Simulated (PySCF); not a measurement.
Gas-phase reaction: 5 H₃SiPH₂ + Si = 5 PH₂ + 3 Si₂H₅

Method: PySCF energies (xtb for GFN2) plus ideal-gas RRHO corrections (1 bar). † marks an energy on the PBE0/def2-TZVP geometry and frequencies; other levels use their own. MP2 and CCSD(T) freeze the core. Open shells (unrestricted): Si (multiplicity 3), PH₂ (multiplicity 2), Si₂H₅ (multiplicity 2); the rest are closed-shell singlets. GFN2 has no spin-polarisation term. Spin-orbit splitting is ignored; it lowers the true energy and changes the entropy of Si. PH₂, Si₂H₅: computed as isolated molecules; such fragments, hydroxides, amides, oligomers or adducts are transient or little studied in the gas. MP2 isn't extrapolated to the basis-set limit. CCSD(T) isn't extrapolated to the basis-set limit.

```csv
level,"ΔH°(298 K), kJ"
CCSD(T)/def2-SVP†,[?]
GFN2-xTB,[?]
MP2/def2-SVP†,677
PBE/def2-SVP,682
PBE/def2-TZVP†,[?]
ωB97X-V/def2-TZVP†,739
```

Problem. Fill in the missing entries.

Solution. 
- CCSD(T)/def2-SVP†, ΔH°(298 K), kJ: 651
- GFN2-xTB, ΔH°(298 K), kJ: 796
- PBE/def2-TZVP†, ΔH°(298 K), kJ: 689
